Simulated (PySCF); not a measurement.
Gas-phase reaction: S₂ + 3 O₂ → 2 SO₃

Computed with PySCF and rigid-rotor harmonic-oscillator thermochemistry at 1 bar. 'Table' is the NASA 1993 thermochemical table (part measured, part estimated). † marks an energy on the PBE0/def2-TZVP geometry and frequencies; other levels use their own. 6-31G* has spherical d functions here. Open shells (unrestricted): S₂ (multiplicity 3), O₂ (multiplicity 3); the rest are closed-shell singlets. B3LYP is the form with VWN-RPA correlation. The table's entry may be an old estimate for S₂ (not checked at source).

BLYP/def2-TZVP† gives ΔH°(298 K) = -755.1 kJ.

### Question
What does B3LYP/6-31G* give, and where does the table lie?

### Answer
B3LYP/6-31G*: -501.6 kJ. Table: -919.9 kJ.
